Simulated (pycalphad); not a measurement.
Effect of Mn content in Al-Mn

Source of the numbers: pycalphad with the COST 507 light-alloy database (1999); pressure 1 atm. The data set is of 1999 and partly superseded. Phase fractions are per mole of atoms.

```json
[
 {"alloy": "Al-45.65Mn (at.%)", "liquidus (°C)": "1180", "first solid": "HCP_A3", "solidus (°C)": "1129", "phases at 577 °C": "AL8MN5_D810 1.00"},
 {"alloy": "Al-68.47Mn (at.%)", "liquidus (°C)": "1286", "first solid": "BCC_A2", "solidus (°C)": "1272", "phases at 577 °C": "CUB_A13 1.00"},
 {"alloy": "Al-91.3Mn (at.%)", "liquidus (°C)": "1295", "first solid": "BCC_A2", "solidus (°C)": "1290", "phases at 577 °C": "CUB_A13 1.00"}
]
```

Database names, with the compositions (at.%) that they take in these runs: AL8MN5_D810: Al 54 Mn 46. BCC_A2 is bcc; HCP_A3 is hcp; CUB_A13 is β-Mn. The hcp model here describes the intermediate ε phase of Al-Mn.
